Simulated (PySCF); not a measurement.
Gas-phase reaction: HBO₂ + H₂ ⇌ BH₃ + 2 O

Energies from PySCF (xtb for GFN2), thermal terms from the rigid-rotor harmonic-oscillator model, ideal gas at 1 bar. 'Table' is the NASA 1993 thermochemical table (part measured, part estimated). † marks an energy on the PBE0/def2-TZVP geometry and frequencies; other levels use their own. CCSD(T) freezes the core. Open shells (unrestricted): O (multiplicity 3, electronic degeneracy 9); the rest are closed-shell singlets. GFN2 has no spin-polarisation term. Spin-orbit splitting is ignored; it lowers the true energy and changes the entropy of O. CCSD(T) isn't extrapolated to the basis-set limit; its ΔH°(298 K) is 1071.0 kJ in def2-SVP and 1098.8 kJ in def2-TZVPP. The harmonic model lacks anharmonicity and excited electronic states, which grow with temperature; levels with a mode under 35 cm⁻¹ are left out. The table's entry may be an old estimate for HBO₂, BH₃ (not checked at source).

log10 K (1 bar standard state):

```json
[
 {"T (K)": "500", "table": "-114.4", "BLYP/def2-TZVP†": "-114.6", "CCSD(T)/def2-TZVPP†": "-107.5", "GFN2-xTB": "-176.4", "r2SCAN/def2-TZVP†": "-112.2"},
 {"T (K)": "600", "table": "-94.1", "BLYP/def2-TZVP†": "-94.3", "CCSD(T)/def2-TZVPP†": "-88.4", "GFN2-xTB": "-145.8", "r2SCAN/def2-TZVP†": "-92.3"},
 {"T (K)": "800", "table": "-68.7", "BLYP/def2-TZVP†": "-68.9", "CCSD(T)/def2-TZVPP†": "-64.5", "GFN2-xTB": "-107.6", "r2SCAN/def2-TZVP†": "-67.4"},
 {"T (K)": "1000", "table": "-53.5", "BLYP/def2-TZVP†": "-53.6", "CCSD(T)/def2-TZVPP†": "-50.1", "GFN2-xTB": "-84.6", "r2SCAN/def2-TZVP†": "-52.5"},
 {"T (K)": "1200", "table": "-43.3", "BLYP/def2-TZVP†": "-43.5", "CCSD(T)/def2-TZVPP†": "-40.6", "GFN2-xTB": "-69.3", "r2SCAN/def2-TZVP†": "-42.5"}
]
```
Ten kJ in ΔG° is worth 1.04 decades in K at 500 K and 0.44 at 1200 K.
